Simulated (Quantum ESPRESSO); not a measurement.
## E(M) of VOs

How stiff is the total moment of VOs, and does E(M) have further minima?

Method: PBE; plane waves with GBRV 1.5 PBE potentials, no spin-orbit coupling, in Quantum ESPRESSO 7.5.

This is a report of a sequence of runs, with most program output left out.

### 1. The structure

Symmetry: Pm-3m, No. 221, cubic system. Conventional cell: a = 3.017 Å, b = 3.017 Å, c = 3.017 Å, α = 90.00°, β = 90.00°, γ = 90.00°. V has 8 Os at 2.61 Å nearest. Nearest to Os lie 8 V at 2.61 Å. Farther neighbours are not listed.

The cell comes from Materials Project 2023-11-01, a database of computed structures, and need not be the stable phase.

### 2. No moment imposed

ASE passes magmoms on as starting_magnetization. pw.x reads values of 1 or more as Bohr magnetons; where all are smaller, it reads them as fractions of the valence charge.

Input file pw.py:

```python
from ase import Atoms
from ase.calculators.espresso import Espresso, EspressoProfile

atoms = Atoms(['V', 'Os'],
    cell=[[3.01657359, 0.0, 0.0],
         [0.0, 3.01657359, 0.0],
         [0.0, 0.0, 3.01657359]],
    scaled_positions=[[0.0, 0.0, 0.0],
         [0.5, 0.5, 0.5]],
    pbc=True,
    magmoms=[1.5, 1.0])
input_data = {
    'control': {'calculation': 'scf', 'prefix': 'pwscf', 'outdir': './tmp', 'disk_io': 'nowf', 'tprnfor': True, 'tstress': True},
    'system': {'ecutwfc': 40.0, 'ecutrho': 280.0, 'nbnd': 23, 'occupations': 'smearing', 'smearing': 'mp', 'degauss': 0.00999582, 'nspin': 2},
    'electrons': {'conv_thr': 4e-09, 'electron_maxstep': 150, 'mixing_beta': 0.3, 'mixing_mode': 'TF'},
}
atoms.calc = Espresso(
    profile=EspressoProfile(command='mpirun -n 2 pw.x -nk 2', pseudo_dir='pseudo'),
    pseudopotentials={'Os': 'os_pbe_v1.2.uspp.F.UPF', 'V': 'v_pbe_v1.4.uspp.F.UPF'},
    input_data=input_data,
    kpts=(10, 10, 10),
    koffset=(0, 0, 0))
atoms.get_potential_energy()
energy = atoms.calc.results['free_energy']
print(f'free energy: {energy:.6f} eV')
print('site moments (muB):', atoms.get_magnetic_moments().round(3))
```

Run with:

```sh
$ OMP_NUM_THREADS=1 python3 pw.py > pw.log
```

Run time: 28 s. Hardware: 2 MPI ranks of Arm Neoverse V2, shared host; peak memory 0.3 GiB.

Spin moment in the atom's sphere by atom:

```csv
atom,spin moment in the atom's sphere (μB)
V1,0.231
Os2,-0.025
```

Read from the output:

```yaml
smearing_term_ts: -6.23e-4 eV
pressure: 0.388 GPa
magnetization: 0.229 μB
absolute_magnetization: 0.285 μB
final_state: ferromagnetic
```

The typed signs were not kept.

### 3. Moment fixed at 0 μB

The two spin channels are filled to separate Fermi energies, so that the total moment meets the target. Half of the up one less the down one is the slope dE/dM.

pw.py, as its differences from that of step 2:

```diff
@@ -10,6 +10,6 @@
     pbc=True,
-    magmoms=[1.5, 1.0])
+    magmoms=[0.075, 0.05])
 input_data = {
     'control': {'calculation': 'scf', 'prefix': 'pwscf', 'outdir': './tmp', 'disk_io': 'nowf', 'tprnfor': True, 'tstress': True},
-    'system': {'ecutwfc': 40.0, 'ecutrho': 280.0, 'nbnd': 23, 'occupations': 'smearing', 'smearing': 'mp', 'degauss': 0.00999582, 'nspin': 2},
+    'system': {'ecutwfc': 40.0, 'ecutrho': 280.0, 'nbnd': 22, 'occupations': 'smearing', 'smearing': 'mp', 'degauss': 0.00999582, 'nspin': 2, 'tot_magnetization': 0.0},
     'electrons': {'conv_thr': 4e-09, 'electron_maxstep': 150, 'mixing_beta': 0.3, 'mixing_mode': 'TF'},
```

Input file espresso.pwi:

```
&CONTROL
   calculation      = 'scf'
   tstress          = .true.
   tprnfor          = .true.
   outdir           = './tmp'
   prefix           = 'pwscf'
   disk_io          = 'nowf'
   pseudo_dir       = 'pseudo'
/
&SYSTEM
   nbnd             = 22
   tot_magnetization = 0.0
   ecutwfc          = 40.0
   ecutrho          = 280.0
   occupations      = 'smearing'
   degauss          = 0.00999582
   smearing         = 'mp'
   nspin            = 2
   starting_magnetization(1) = 0.075
   starting_magnetization(2) = 0.05
   ntyp             = 2
   nat              = 2
   ibrav            = 0
/
&ELECTRONS
   electron_maxstep = 150
   conv_thr         = 4e-09
   mixing_mode      = 'TF'
   mixing_beta      = 0.3
/
&IONS
/
&CELL
/
&FCP
/
&RISM
/
ATOMIC_SPECIES
V  50.9415 v_pbe_v1.4.uspp.F.UPF
Os  190.23 os_pbe_v1.2.uspp.F.UPF

K_POINTS automatic
10 10 10  0 0 0

CELL_PARAMETERS angstrom
3.01657359000000 0.00000000000000 0.00000000000000
0.00000000000000 3.01657359000000 0.00000000000000
0.00000000000000 0.00000000000000 3.01657359000000

ATOMIC_POSITIONS angstrom
V  0.0000000000 0.0000000000 0.0000000000  
Os  1.5082867950 1.5082867950 1.5082867950
```

Run with:

```sh
$ OMP_NUM_THREADS=1 python3 pw.py > pw.log
```

The job ended after 19 s (2 MPI ranks; peak memory 0.28 GiB; 37 s of CPU time).

Numbers from this step:

| Item | Value |
| --- | --- |
| magnetization | 0 μB |
| absolute magnetization | 0 μB |
| half the difference of the two Fermi energies | 0 meV |
| largest moment | 0 μB |

### 4. Moment fixed at 0.238 μB

pw.py, as its differences from that of step 3:

```diff
@@ -10,6 +10,6 @@
     pbc=True,
-    magmoms=[0.075, 0.05])
+    magmoms=[0.1428, 0.0952])
 input_data = {
     'control': {'calculation': 'scf', 'prefix': 'pwscf', 'outdir': './tmp', 'disk_io': 'nowf', 'tprnfor': True, 'tstress': True},
-    'system': {'ecutwfc': 40.0, 'ecutrho': 280.0, 'nbnd': 22, 'occupations': 'smearing', 'smearing': 'mp', 'degauss': 0.00999582, 'nspin': 2, 'tot_magnetization': 0.0},
+    'system': {'ecutwfc': 40.0, 'ecutrho': 280.0, 'nbnd': 22, 'occupations': 'smearing', 'smearing': 'mp', 'degauss': 0.00999582, 'nspin': 2, 'tot_magnetization': 0.238},
     'electrons': {'conv_thr': 4e-09, 'electron_maxstep': 150, 'mixing_beta': 0.3, 'mixing_mode': 'TF'},
```

Run with:

```sh
$ OMP_NUM_THREADS=1 python3 pw.py > pw.log
```

Wall time 19 s (2 MPI ranks); peak memory 0.37 GiB.

Spin moment in the atom's sphere by atom:

```csv
atom,spin moment in the atom's sphere (μB)
V1,0.240
Os2,-0.025
```

This step gave:

- magnetization: 0.238 μB
- absolute magnetization: 0.296 μB
- half the difference of the two Fermi energies: 0.7 meV

### 5. Moment fixed at 0.476 μB

pw.py, as its differences from that of step 4:

```diff
@@ -10,6 +10,6 @@
     pbc=True,
-    magmoms=[0.1428, 0.0952])
+    magmoms=[0.2856, 0.1904])
 input_data = {
     'control': {'calculation': 'scf', 'prefix': 'pwscf', 'outdir': './tmp', 'disk_io': 'nowf', 'tprnfor': True, 'tstress': True},
-    'system': {'ecutwfc': 40.0, 'ecutrho': 280.0, 'nbnd': 22, 'occupations': 'smearing', 'smearing': 'mp', 'degauss': 0.00999582, 'nspin': 2, 'tot_magnetization': 0.238},
+    'system': {'ecutwfc': 40.0, 'ecutrho': 280.0, 'nbnd': 22, 'occupations': 'smearing', 'smearing': 'mp', 'degauss': 0.00999582, 'nspin': 2, 'tot_magnetization': 0.476},
     'electrons': {'conv_thr': 4e-09, 'electron_maxstep': 150, 'mixing_beta': 0.3, 'mixing_mode': 'TF'},
```

Run with:

```sh
$ OMP_NUM_THREADS=1 python3 pw.py > pw.log
```

Run time: 19 s. Hardware: 2 MPI ranks; peak memory 0.36 GiB.

This step gave:

```yaml
magnetization: 0.476 μB
absolute_magnetization: 0.558 μB
half_the_difference_of_the_two_fermi_energies: 24 meV
largest_moment: 0.4612 μB
```

### 6. What a mistake does

As a test, an input with a fault in it is run.

Input file pw.in:

```
&CONTROL
  calculation = 'scf'
  prefix = 'pwscf'
  outdir = './tmp'
  pseudo_dir = './pseudo'
  disk_io = 'nowf'
  tprnfor = .true.
  tstress = .true.
/
&SYSTEM
  ibrav = 0
  nat = 2
  ntyp = 2
  ecutwfc = 40
  ecutrho = 280
  nbnd = 23
  occupations = 'smearing'
  smearing = 'mp'
  degauss = 0.00999582
  nspin = 2
  starting_magnetization(1) = 0.1154
  starting_magnetization(2) = 0.0625
/
&ELECTRONS
  conv_thr = 4d-09
  electron_maxstep = 75
  mixing_beta = 0.3
  mixing_mode = 'TF'
/
ATOMIC_SPECIES
V      50.9415 v_pbe_v1.4.uspp.F.UPF
Os    190.2300 os_pbe_v1.2.uspp.F.UPF
CELL_PARAMETERS angstrom
   3.0165735900    0.0000000000    0.0000000000
   0.0000000000    3.0165735900    0.0000000000
   0.0000000000    0.0000000000    3.0165735900
ATOMIC_POSITIONS crystal
V       0.0000000000    0.0000000000    0.0000000000
Os      0.5000000000    0.5000000000    0.5000000000
K_POINTS automatic
10 10 10 0 0 0
HUBBARD {ortho-atomic}
U Os-5d -4.0000
```

Run with:

```sh
$ OMP_NUM_THREADS=1 mpirun -n 2 pw.x -nk 2 -in pw.in > pw.out
```

Run time: 0.56 s. Hardware: 2 MPI ranks; peak memory 0.05 GiB.

The run ended with an error.

The program's message: “card_hubbard (2): Unknown case for lda_plus_u_kind...”

The fault put into the input: a negative U.

### 7. All moments

The runs not shown differ in the target, the start and the number of states alone. The point at 0.23 μB is the free run, entered with slope zero.

Energy over the lowest against total spin moment:

```csv
total spin moment (μB a cell),energy over the lowest (meV a cell)
0.000,0.649
0.229,0
0.238,0.00338
0.476,2.89
0.714,12.1
0.952,45.6
1.190,146
1.429,301
```

dE/dM against total spin moment:

```csv
total spin moment (μB a cell),dE/dM (meV/μB)
0.000,-0.0206
0.229,0
0.238,0.735
0.476,24.0
0.714,60.9
0.952,270
1.190,582
1.429,700
```

The largest site moment by total spin moment:

```csv
total spin moment (μB a cell),largest site moment (μB)
0.000,8.5e-6
0.229,0.231
0.238,0.240
0.476,0.461
0.714,0.670
0.952,0.849
1.190,1.00
1.429,1.10
```

### 8. Results

| Quantity | Value |
| --- | --- |
| moment of the free run | 0.23 μB a cell |
| energy at zero total moment | 0.649 meV a cell over the lowest |
| ΔE/ΔM² from the lowest point to 0.48 and to 0.00 μB | 47 and 12 meV/μB² |

**Reading.** At zero total moment the site moments vanish, so the 0.65 meV a cell is the energy of forming them. The points show one minimum alone. All runs start parallel; opposed orders may lie lower. The smearing is not Fermi–Dirac, so its width is no temperature.

[Logs and program files are shortened in this print: banners, set-up blocks, solver, clock and traceback lines can be left out without a mark of their own.]

[Logs are printed without paths, hosts, clocks, repeated set-up lines and the standing remarks that a program may print on its own settings, such as how far it seeks lower states.]

[Hosts, paths, dates, database ids (printed as entryN), source tags and the programs' standing remarks are cut or masked in the printed files.]

[Where a cell is said to come from a database of computed structures, the database is the Materials Project.]
